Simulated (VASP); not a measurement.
# A VASP study of CoSBr (BEEF-vdW): structure first, properties next, part 3 of 6

Wanted: the relaxed cell of CoSBr and its properties. The cell is invented: it takes the structure of a Materials Project entry for CoSI (space group 8 there), with some of its atoms replaced by other elements, volume scaled by an estimate. It may not be a known or stable phase. The atoms of the start are displaced at random from the sites of a Cm cell.

VASP 6.6.1, plane waves and PAW; the level of theory is named at each step.

So far, gap on the k-mesh (eV): step 2 (rough relaxation of the start cell) 0.684; step 3 (relaxing cell and atoms (BEEF-vdW)) 0.673.

## 4. Density, ELF and potential (BEEF-vdW)

Level of this step: BEEF-vdW, spin-polarised from a ferromagnetic start (one magnetic atom a cell); plane waves and PAW (Br, Co, S); invented cell (VASP).

A single point on the relaxed cell gives a clean self-consistent state, with density, ELF and potential written out.

Contents of INCAR:

```
SYSTEM = CoSBr
PREC = Accurate
ENCUT = 400
EDIFF = 1E-06
NELM = 100
ISMEAR = -1
SIGMA = 0.05
LREAL = .FALSE.
ALGO = Normal
GGA = BF
LUSE_VDW = .TRUE.
ZAB_VDW = -1.8867
LASPH = .TRUE.
NBANDS = 18
ISPIN = 2
MAGMOM = 0 2 0
LMAXMIX = 4
LORBIT = 11
LWAVE = .FALSE.
LCHARG = .TRUE.
ISIF = 2
LELF = .TRUE.
LVHAR = .TRUE.
```

Contents of POSCAR:

```
CoSBr
1.0
    2.9251588996     -1.6909333524     -0.1282729409
    2.9253323408      1.6906083442     -0.1220414468
   -1.6430246001      0.0151012464      6.3325752938
Br Co S
1 1 1
Direct
    0.7461857731      0.7411226816      0.2263676405
    0.9959714826      0.9952470590      0.9769557562
    0.2691667443      0.2711932593      0.7971526033
```

Contents of KPOINTS:

```
Automatic mesh
0
Gamma
7 7 3
0 0 0
```

Potentials, in the order of the species: Br, Co and S (PBE family, release 64).

Command:

```bash
$ mpirun -np 1 vasp_std
```

The log of the run:

```text
[... set-up lines as in an earlier step ...]
 entering main loop
       N       E                     dE             d eps       ncg     rms          rms(c)
DAV:   1     0.134769933460E+03    0.13477E+03   -0.82796E+03  5328   0.954E+02
DAV:   2     0.313234391644E+01   -0.13164E+03   -0.12508E+03  5734   0.228E+02
DAV:   3    -0.844397397494E+01   -0.11576E+02   -0.11362E+02  6944   0.761E+01
DAV:   4    -0.865555295056E+01   -0.21158E+00   -0.21114E+00  6912   0.111E+01
DAV:   5    -0.866141545634E+01   -0.58625E-02   -0.58615E-02  7788   0.174E+00    0.144E+01
DAV:   6    -0.136729278920E+02   -0.50115E+01   -0.22931E+01  5928   0.949E+01    0.263E+01
DAV:   7    -0.748187613825E+01    0.61911E+01   -0.11744E+01  6598   0.804E+01    0.744E+00
DAV:   8    -0.771694251824E+01   -0.23507E+00   -0.12539E+00  6856   0.975E+00    0.338E+00
DAV:   9    -0.776972150966E+01   -0.52779E-01   -0.94188E-02  7284   0.339E+00    0.151E+00
DAV:  10    -0.778497888923E+01   -0.15257E-01   -0.41910E-02  6486   0.152E+00    0.667E-01
DAV:  11    -0.778703743960E+01   -0.20586E-02   -0.71905E-03  6452   0.883E-01    0.205E-01
DAV:  12    -0.778784907919E+01   -0.81164E-03   -0.15052E-03  5700   0.311E-01    0.914E-02
DAV:  13    -0.778802450828E+01   -0.17543E-03   -0.34727E-04  6254   0.169E-01    0.541E-02
DAV:  14    -0.778805718391E+01   -0.32676E-04   -0.76536E-05  6256   0.831E-02    0.273E-02
DAV:  15    -0.778806590589E+01   -0.87220E-05   -0.16279E-05  5884   0.385E-02    0.857E-03
DAV:  16    -0.778806781726E+01   -0.19114E-05   -0.29266E-06  6286   0.173E-02    0.402E-03
DAV:  17    -0.778806823236E+01   -0.41509E-06   -0.47017E-07  3922   0.672E-03
   1 F= -.77880682E+01 E0= -.77879943E+01  d E =-.147812E-03  mag=    -0.0000
```

Elapsed: 75 s, on 1 MPI rank of Intel Xeon 6975P-C (Granite Rapids), shared host; peak memory 0.44 GiB.

Parts of OUTCAR (step 4):

```text
  LATTYP: Found a triclinic cell.
 ALAT       =     3.3809199920
 B/A-ratio  =     1.0000719159
 C/A-ratio  =     1.9423482005
 COS(alpha) =     0.0031557253
 COS(beta)  =     0.2646993966
 COS(gamma) =     0.4998503683

The static configuration has the point symmetry C_1 .

 Found     74 irreducible k-points:

   dimension x,y,z NGX =    24 NGY =   24 NGZ =   48
   dimension x,y,z NGXF=    48 NGYF=   48 NGZF=   96

   ENCUT  =  400.0 eV  29.40 Ry    5.42 a.u.   5.51  5.51 10.67*2*pi/ulx,y,z

   NELECT =      22.0000    total number of electrons

 E-fermi :   3.9142

 spin component 1
 k-point     1 :       0.0000    0.0000    0.0000
  band No.  band energies     occupation
    ...
      7       2.2998      1.00000
      8       2.3011      1.00000
      9       2.9231      1.00000
     10       2.9262      1.00000
     11       3.5307      0.99953
     12       5.5759      0.00000
     13       5.5795      0.00000
     14       9.1361      0.00000
     15      10.1946      0.00000
     16      12.6880      0.00000
    ...

 k-point     2 :       0.1429    0.0000    0.0000
  band No.  band energies     occupation
    ...
      7       1.9143      1.00000
      8       1.9827      1.00000
      9       2.7398      1.00000
     10       3.0821      1.00000
     11       3.5571      0.99921
     12       4.9136      0.00000
     13       5.3825      0.00000
     14      10.0131      0.00000
     15      10.9890      0.00000
     16      12.1293      0.00000
    ...

 k-point     3 :       0.2857   -0.0000    0.0000
  band No.  band energies     occupation
    ...
      7       1.4541      1.00000
      8       1.6431      1.00000
      9       2.7325      1.00000
     10       3.0008      1.00000
     11       3.1852      1.00000
     12       4.5583      0.00000
     13       5.1266      0.00000
     14      10.1317      0.00000
     15      11.1480      0.00000
     16      12.3310      0.00000
    ...

 k-point     4 :       0.4286   -0.0000    0.0000
  band No.  band energies     occupation
    ...
      7       0.9886      1.00000
      8       1.3133      1.00000
      9       2.6327      1.00000
     10       2.7603      1.00000
     11       3.0198      1.00000
     12       4.5912      0.00000
     13       5.0286      0.00000
     14       9.4866      0.00000
     15      10.7583      0.00000
     16      11.7528      0.00000
    ...

Total vdW correction in eV:      3.5547184

  Total        0.0024745      0.0002435     -0.0302597      0.0046387     -0.0002728     -0.0072722
  in kB        0.0640012      0.0062992     -0.7826498      0.1199778     -0.0070565     -0.1880918
  external PRESSURE =      -0.2374498 kB  Pullay stress =       0.0000000 kB

 POSITION                                       TOTAL-FORCE (eV/Angst)
 -----------------------------------------------------------------------------------
      3.97881     -0.00538      1.24733         0.000952      0.003054     -0.007504
      4.21964      0.01320      5.93743        -0.002610     -0.003161      0.004260
      0.27094      0.01538      4.98041         0.001658      0.000107      0.003244
 -----------------------------------------------------------------------------------
    total drift:                                0.000713     -0.000108     -0.000251

  FREE ENERGIE OF THE ION-ELECTRON SYSTEM (eV)
  ---------------------------------------------------
  free  energy   TOTEN  =        -7.7880682324 eV

  energy  without entropy=       -7.7879204203  energy(sigma->0) =       -7.78799433

Total vdW correction in eV:      3.5547173

 total charge
# of ion       s       p       d       tot
------------------------------------------
    1        1.642   3.249   0.035   4.927
    2        0.389   0.453   7.352   8.195
    3        1.371   2.310   0.000   3.681
--------------------------------------------------
tot          3.401   6.013   7.388  16.802

 magnetization (x)
# of ion       s       p       d       tot
------------------------------------------
    1        0.000  -0.000   0.000  -0.000
    2        0.000   0.000   0.000   0.000
    3       -0.000  -0.000   0.000  -0.000
--------------------------------------------------
tot          0.000  -0.000   0.000   0.000

[... 3 parts as in an earlier step ...]

[... 10 further parts left out ...]
```

With spin, VASP writes an ELF for each channel.

This step gave:

```
SCF cycles        : 17
pressure          : -0.02374 GPa
gap on the k-mesh : 0.6727 eV
```

Valence electrons inside each PAW sphere by angular momentum. Sphere charges, by row:

```csv
atom,s (e),p (e),d (e),tot (e)
Br1,1.642,3.249,0.035,4.927
Co2,0.389,0.453,7.352,8.195
S3,1.371,2.31,0,3.681
```

ELF of up spins in the ac plane at fractional y = 0.271, with atoms of S within 0.2 Å of it. It is the smooth field of the valence electrons, not physical close to the nuclei.

Ten even steps from '_' (0.01) to '@' (0.94), each cell a mean:
```
::::==++**********++--::::::......
--++##%%%%####%%%%##**--::::::::::
**%%%%%%##**##%%%%%%##++::::::::--
%%%%%%##++--++##%%%%##++::..::--++
%%%%%%++----++##%%%%##==::..::==##
%%%%%%##**####%%%%%%**--....::++##
%%@@@@@@@@@@@@@@%%##==..____::++##
@@@@@@@@@@@@@@@@%%++::______::++##
%%@@@@@@@@@@@@%%**--________::++##
##%%@@@@%%%%##++::..________..--++
--++++++++==::..______________..::
__________________________________
__________________________________
____________________..____________
________________........__________
......__________..::....________..
::::....______....::....______..::
----::..______........____....::--
==--::..______........__....::--==
==--::..________________..::----==
::::....______________....::::::::
........______________............
............................______
......::::------::::::......____..
```
Columns run along a (3.4 Å), rows up along c (6.5 Å). Atoms in or near the plane, at fractional coordinates: S at (0.27, 0.80).

Electrostatic potential energy in the ac plane at fractional y = 0.271, with atoms of S within 0.2 Å of it. With pseudopotentials it is smooth inside the atoms' cores, unlike the true potential.

Values in eV, 24 rows by 14 columns, each cell a mean:
```
 -5  -2  -1  -2  -3  -3  -2  -1  -1  -3  -7 -10 -12 -10
 -3  -3  -6 -13 -20 -20 -12  -5  -2  -2  -4  -6  -7  -5
 -3  -9 -26 -48 -60 -56 -38 -15  -4  -1  -1  -2  -2  -1
 -6 -27 -58 -70 -71 -71 -57 -24  -5   0   1   1   1   0
-12 -44 -69 -71 -71 -71 -57 -22  -4   1   3   3   2  -1
-14 -45 -68 -71 -71 -64 -37 -10  -1   3   4   3   2  -1
 -8 -29 -51 -59 -55 -34 -12  -2   2   4   4   4   3   0
 -2  -9 -18 -21 -16  -7  -1   2   4   4   5   4   3   2
  2   1   0   0   1   2   3   4   5   5   5   5   4   4
  4   4   3   3   4   4   5   5   5   5   5   5   5   5
  5   5   5   5   5   5   5   5   5   5   5   5   5   5
  5   5   5   5   5   5   5   5   5   5   5   5   5   5
  5   5   5   5   5   5   5   5   5   5   5   5   5   5
  5   5   5   5   5   5   5   5   5   5   5   5   5   5
  5   5   5   5   5   4   4   4   4   4   4   4   5   5
  4   4   4   4   4   4   4   4   4   4   4   4   4   4
  3   3   3   4   4   4   4   3   3   4   4   4   4   3
  2   3   3   3   3   3   3   3   3   3   3   3   3   3
  2   2   3   3   3   3   3   3   3   3   3   3   2   1
  0   1   2   3   3   3   3   3   3   3   2   1   1   0
 -1   0   1   2   3   3   4   3   3   2   1   0  -1  -2
 -4  -2   1   2   3   3   3   3   3   1  -1  -3  -6  -6
 -7  -3   0   2   3   3   3   3   2   0  -4  -8 -11 -11
 -8  -3   0   1   2   2   2   2   1  -2  -6 -11 -14 -13
```
Columns run along a (3.4 Å; values clipped at the 3rd and 97th percentile), rows up along c (6.5 Å). Atoms in or near the plane, at fractional coordinates: S at (0.27, 0.80).

Valence density in the ac plane at fractional y = 0.271, with atoms of S within 0.2 Å of it. It is the smooth field of the valence electrons, not physical close to the nuclei.

Ten even steps from '0' (0.0 e/Å³) to '9' (1.2 e/Å³), each cell a mean:
```
33233333332235675
33456666543333443
35788889864322222
47985359964211122
58950048863211113
58975588642100013
47999986421000012
35688753210000011
12333221000000001
01111100000000000
00000000000000000
00000000000000000
00000000000000000
00000000000000000
00000000000000000
00000000000000000
00000000000000000
11100000000000011
11110000000001111
21110000000011122
22110000000011222
22110000000112222
32111000001123344
42211111111224565
```
Columns run along a (3.4 Å), rows up along c (6.5 Å). Atoms in or near the plane, at fractional coordinates: S at (0.27, 0.80).

In this run the pressure is -0.02 GPa, small enough to go on; single stress components reach 0.08 GPa.

## 5. Band structure (BEEF-vdW)

The mesh alone shows little of the dispersion and can miss band extrema, so KPOINTS_OPT adds a path through the symmetry points after the self-consistent cycle.

Changes to INCAR since step 4:

```diff
@@ -13,3 +13,3 @@
 LASPH = .TRUE.
-NBANDS = 18
+NBANDS = 25
 ISPIN = 2
@@ -19,5 +19,2 @@
 LWAVE = .FALSE.
-LCHARG = .TRUE.
-ISIF = 2
-LELF = .TRUE.
-LVHAR = .TRUE.
+LCHARG = .FALSE.
```

POSCAR is that of step 4.

KPOINTS is that of step 4.

Contents of KPOINTS_OPT:

```
Line mode
16
Line-mode
Reciprocal
  0.00000000   0.00000000  -0.50000000 X
  0.00000000   0.00000000   0.00000000 GAMMA

  0.00000000   0.00000000   0.00000000 GAMMA
  0.00000000   0.50000000   0.00000000 Y

  0.00000000   0.50000000  -0.50000000 L
  0.00000000   0.00000000   0.00000000 GAMMA

  0.00000000   0.00000000   0.00000000 GAMMA
  0.50000000   0.00000000   0.00000000 Z

  0.50000000   0.00000000  -0.50000000 N
  0.00000000   0.00000000   0.00000000 GAMMA

  0.00000000   0.00000000   0.00000000 GAMMA
  0.50000000   0.50000000   0.00000000 M

  0.50000000   0.50000000  -0.50000000 R
  0.00000000   0.00000000   0.00000000 GAMMA
```

Command:

```bash
$ mpirun -np 1 vasp_std
```

The log of the run:

```text
[... set-up lines as in an earlier step ...]
 entering main loop
       N       E                     dE             d eps       ncg     rms          rms(c)
DAV:   1     0.134712397826E+03    0.13471E+03   -0.77373E+03  7408   0.685E+02
DAV:   2     0.269612689414E+01   -0.13202E+03   -0.12148E+03  8463   0.183E+02
DAV:   3    -0.845489534603E+01   -0.11151E+02   -0.10956E+02  9334   0.593E+01
DAV:   4    -0.865527736367E+01   -0.20038E+00   -0.20008E+00  8927   0.836E+00
DAV:   5    -0.866134680971E+01   -0.60694E-02   -0.60686E-02 10535   0.143E+00    0.144E+01
DAV:   6    -0.137431307006E+02   -0.50818E+01   -0.16332E+01  8980   0.683E+01    0.265E+01
DAV:   7    -0.753540397944E+01    0.62077E+01   -0.95222E+00  9136   0.580E+01    0.722E+00
DAV:   8    -0.771689251840E+01   -0.18149E+00   -0.58188E-01  9872   0.617E+00    0.340E+00
DAV:   9    -0.777122867931E+01   -0.54336E-01   -0.71501E-02  9930   0.220E+00    0.157E+00
DAV:  10    -0.778495927615E+01   -0.13731E-01   -0.33895E-02  8404   0.112E+00    0.679E-01
DAV:  11    -0.778707520203E+01   -0.21159E-02   -0.55203E-03  8340   0.660E-01    0.186E-01
DAV:  12    -0.778787030478E+01   -0.79510E-03   -0.11886E-03  8567   0.237E-01    0.857E-02
DAV:  13    -0.778802754675E+01   -0.15724E-03   -0.26949E-04  8272   0.111E-01    0.523E-02
DAV:  14    -0.778805706811E+01   -0.29521E-04   -0.59491E-05  8186   0.528E-02    0.254E-02
DAV:  15    -0.778806589036E+01   -0.88223E-05   -0.13957E-05  8034   0.249E-02    0.895E-03
DAV:  16    -0.778806782109E+01   -0.19307E-05   -0.21767E-06  8576   0.133E-02    0.391E-03
DAV:  17    -0.778806829585E+01   -0.47476E-06   -0.59580E-07  6335   0.608E-03
   1 F= -.77880683E+01 E0= -.77879944E+01  d E =-.147814E-03  mag=    -0.0001
 Start KPOINTS_OPT (optional k-point list driver)
k-point batch [1-74\112]
       N       E                     dE             ncg
DAV:   1     0.918970681763E+04   -0.13736E+05     7400
DAV:   2    -0.608757718624E+03   -0.97985E+04     8290
DAV:   3    -0.145515294040E+04   -0.84640E+03     9327
DAV:   4    -0.147067213487E+04   -0.15519E+02     8832
DAV:   5    -0.147114395184E+04   -0.47182E+00    10766
DAV:   6    -0.147116082737E+04   -0.16876E-01     9935
DAV:   7    -0.147116102656E+04   -0.19919E-03    10846
DAV:   8    -0.147116102835E+04   -0.17895E-05     6715
DAV:   9    -0.147116102861E+04   -0.25755E-06     7096
k-point batch [75-112\112]
       N       E                     dE             ncg
DAV:   1     0.171884474674E+05   -0.66201E+04     3808
DAV:   2     0.121333720825E+05   -0.50551E+04     4253
DAV:   3     0.116909861872E+05   -0.44239E+03     4709
DAV:   4     0.116828024356E+05   -0.81838E+01     4524
DAV:   5     0.116825504651E+05   -0.25197E+00     5627
DAV:   6     0.116825425700E+05   -0.78951E-02     5020
DAV:   7     0.116825424866E+05   -0.83399E-04     5648
DAV:   8     0.116825424861E+05   -0.49479E-06     3373
```

It took 2.2 min on 1 MPI rank; peak memory 0.53 GiB.

OUTCAR, selected parts (step 5):

```text
   k-points           NKPTS =     74   k-points in BZ     NKDIM =     74   number of bands    NBANDS=     25

   NELECT =      22.0000    total number of electrons

 E-fermi :   3.9142

 spin component 1
 k-point     1 :       0.0000    0.0000    0.0000
  band No.  band energies     occupation
    ...
      7       2.2999      1.00000
      8       2.3012      1.00000
      9       2.9231      1.00000
     10       2.9262      1.00000
     11       3.5308      0.99953
     12       5.5759      0.00000
     13       5.5795      0.00000
     14       9.1362      0.00000
     15      10.1947      0.00000
     16      12.6881      0.00000
    ...

 k-point     2 :       0.1429    0.0000    0.0000
  band No.  band energies     occupation
    ...
      7       1.9143      1.00000
      8       1.9828      1.00000
      9       2.7398      1.00000
     10       3.0822      1.00000
     11       3.5572      0.99921
     12       4.9137      0.00000
     13       5.3825      0.00000
     14      10.0132      0.00000
     15      10.9890      0.00000
     16      12.1294      0.00000
    ...

Total vdW correction in eV:      3.5547124

  Total        0.0006774     -0.0015556     -0.0322272      0.0046390     -0.0002718     -0.0072804
  in kB        0.0175199     -0.0402340     -0.8335382      0.1199862     -0.0070294     -0.1883024
  external PRESSURE =      -0.2854175 kB  Pullay stress =       0.0000000 kB

 POSITION                                       TOTAL-FORCE (eV/Angst)
 -----------------------------------------------------------------------------------
      3.97881     -0.00538      1.24733         0.000951      0.003055     -0.007544
      4.21964      0.01320      5.93743        -0.002610     -0.003161      0.004268
      0.27094      0.01538      4.98041         0.001659      0.000106      0.003276
 -----------------------------------------------------------------------------------
    total drift:                                0.000709     -0.000108     -0.000396

  FREE ENERGIE OF THE ION-ELECTRON SYSTEM (eV)
  ---------------------------------------------------
  free  energy   TOTEN  =        -7.7880682959 eV

  energy  without entropy=       -7.7879204817  energy(sigma->0) =       -7.78799439

Total vdW correction in eV:      3.5547284

 magnetization (x)
# of ion       s       p       d       tot
------------------------------------------
    1        0.000   0.000   0.000   0.000
    2        0.000  -0.000   0.000   0.000
    3       -0.000  -0.000   0.000  -0.000
--------------------------------------------------
tot         -0.000  -0.000   0.000   0.000

[... 13 parts as in an earlier step ...]

[... 8 further parts left out ...]
```

Spin-orbit coupling is off here; it would split degenerate levels.

Numbers from this step:

```yaml
bands: 25
pressure: -0.02854 GPa
least_gap_on_mesh_and_path: 0.6409 eV
least_direct_gap_on_mesh_and_path: 1.103 eV
valence_top_at_k: 0.1, 0.1, -0.1
```

Both spin channels agree. Electronic bands along the path, in eV, zero at the valence-band top; v1 is the highest filled band, c1 the lowest empty one:

```csv
point,v4,v3,v2,v1,c1,c2,c3,c4
X,-1.29,-0.70,-0.70,-0.30,2.01,2.02,6.59,7.53
0.47 of the way,-1.29,-0.69,-0.69,-0.22,2.00,2.00,6.25,6.81
Γ,-1.29,-0.67,-0.66,-0.06,1.99,1.99,5.55,6.60
0.53 of the way,-1.86,-0.83,-0.56,-0.38,0.98,1.56,6.66,7.49
Y,-2.28,-0.94,-0.87,-0.64,1.02,1.43,5.81,7.04
jump to L,-2.35,-0.91,-0.88,-0.67,1.32,1.53,4.82,6.45
0.47 of the way,-1.87,-0.85,-0.58,-0.45,1.14,1.60,6.27,7.13
Γ,-1.29,-0.67,-0.66,-0.06,1.99,1.99,5.55,6.60
0.47 of the way,-1.74,-0.82,-0.52,-0.30,1.01,1.61,6.88,7.32
Z,-2.28,-0.94,-0.87,-0.64,1.02,1.43,5.81,7.05
jump to N,-2.35,-0.91,-0.88,-0.67,1.32,1.53,4.81,6.46
0.47 of the way,-1.86,-0.85,-0.58,-0.45,1.14,1.60,6.27,7.12
Γ,-1.29,-0.67,-0.66,-0.06,1.99,1.99,5.55,6.60
0.47 of the way,-1.75,-0.85,-0.53,-0.34,1.14,1.64,6.56,7.14
M,-2.35,-0.91,-0.88,-0.67,1.33,1.53,4.81,6.47
jump to R,-2.28,-0.94,-0.87,-0.64,1.02,1.43,5.81,7.06
0.47 of the way,-1.86,-0.84,-0.56,-0.37,0.97,1.56,6.66,7.50
Γ,-1.29,-0.67,-0.66,-0.06,1.99,1.99,5.55,6.60
```

Of the projections kept (Br, Co, S), the largest for each band there, as a share of the weight inside these atoms' spheres; weight between the spheres isn't counted:

```csv
point,v4,v3,v2,v1,c1,c2,c3,c4
X,Co 0.95,Br 0.67,Br 0.68,Co 0.84,Co 0.52,Co 0.52,Br 0.48,Co 0.42
Γ,Co 0.95,Br 0.68,Br 0.68,Co 0.62,Co 0.52,Co 0.52,Br 0.44,Co 0.40
Y,Br 0.51,Co 0.89,Co 0.99,Co 0.94,Co 0.74,Co 0.60,Co 0.61,Co 0.60
L,Br 0.51,Co 0.85,Co 0.99,Co 0.95,Co 0.65,Co 0.59,Co 0.65,Br 0.39
Γ,Co 0.95,Br 0.68,Br 0.68,Co 0.62,Co 0.52,Co 0.52,Br 0.44,Co 0.40
Z,Br 0.51,Co 0.89,Co 0.99,Co 0.94,Co 0.74,Co 0.60,Co 0.61,Co 0.60
```

The path lowers the gap by 0.03 eV against the mesh alone, so a band edge lies off the mesh.

[end of part 3 of 6]

[Lines on the potential files, build, host, timing and source positions are cut from VASP's logs without a mark.]

[Logs are printed without paths, hosts, clocks, repeated set-up lines and the standing remarks that a program may print on its own settings, such as how far it seeks lower states.]

[Hosts, paths, dates, database ids (printed as entryN), source tags and the programs' standing remarks are cut or masked in the printed files.]

[A measured line is paired with the nearest computed mode of its activity, which favours agreement.]

[In band tables of VASP the shares of atoms and orbitals are scaled to a sum of 1 inside the atoms' spheres.]
